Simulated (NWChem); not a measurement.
C2H4AlNO2; SMILES O=C=[N][AlH][O]C

```xyz
10

Al    -1.1695    -0.6123    -0.0791
H     -2.7298    -0.5548    -0.1862
N     -0.1963     0.8724     0.0569
C      0.4392     1.8875     0.1480
O      1.0582     2.8746     0.2366
O     -0.4030    -2.1115    -0.0934
C      0.8467    -2.7138    -0.0330
H      1.0300    -3.3172    -0.9393
H      1.6713    -1.9828     0.0570
H      0.9065    -3.3959     0.8331
```
Atoms are numbered in this order, from 1.

Program: NWChem. STO-3G and 3-21G are far too small for this property and stand as cheap habits. All runs use the structure optimised with PBE0/def2-SVP. GIAO values for the isolated, static molecule; σ is the absolute isotropic shielding, δ = σ(reference) − σ with the isolated reference molecule computed at the same levels (13C: tetramethylsilane, 1H: tetramethylsilane, 15N: ammonia, 17O: water).

### Question
Predict the results for Hartree-Fock/STO-3G. Quantities: δ H2 (ppm); δ N3 (ppm); δ C4 (ppm); δ O5 (ppm); δ O6 (ppm); δ C7 (ppm); δ H8 (rotor mean) (ppm).

### Answer
```yaml
"δ H2 (ppm)": 2.60
"δ N3 (ppm)": 14.0
"δ C4 (ppm)": 110.0
"δ O5 (ppm)": 105.3
"δ O6 (ppm)": -72.9
"δ C7 (ppm)": 46.4
"δ H8 (rotor mean) (ppm)": 1.67
```
